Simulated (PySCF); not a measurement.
Gas-phase reaction: 3 BH2Cl + B → BCl3 + 3 BH2

Method: PySCF energies (xtb for GFN2) plus ideal-gas RRHO corrections (1 bar). † marks an energy on the PBE0/def2-TZVP geometry and frequencies; other levels use their own. MP2 freezes the core. 6-31G* has spherical d functions here. Open shells (unrestricted): B (multiplicity 2), BH2 (multiplicity 2); the rest are closed-shell singlets. GFN2 has no spin-polarisation term. Spin-orbit splitting is ignored; it lowers the true energy and changes the entropy of B. B3LYP is the form with VWN-RPA correlation. BH2Cl: computed as isolated molecules; such fragments, hydroxides, amides, oligomers or adducts are transient or little studied in the gas. MP2 isn't extrapolated to the basis-set limit.

| level | ΔH°(298 K), kJ |
|---|---|
| B3LYP/def2-TZVP† | 215 |
| BLYP/def2-TZVP† | 216 |
| GFN2-xTB | (withheld) |
| HF/6-31G* | 162 |
| HF/def2-TZVP† | (withheld) |
| M06-2X/def2-TZVP† | 212 |
| MP2/def2-SVP† | 191 |
| PBE/def2-SVP | 188 |
| PBE/def2-TZVP† | 197 |
| PBE0/def2-QZVP† | (withheld) |
| ωB97X-V/def2-TZVP† | (withheld) |

**Question.** What belongs in the gaps?

**Answer.** 
- GFN2-xTB, ΔH°(298 K), kJ: 174
- HF/def2-TZVP†, ΔH°(298 K), kJ: 154
- PBE0/def2-QZVP†, ΔH°(298 K), kJ: 195
- ωB97X-V/def2-TZVP†, ΔH°(298 K), kJ: 228
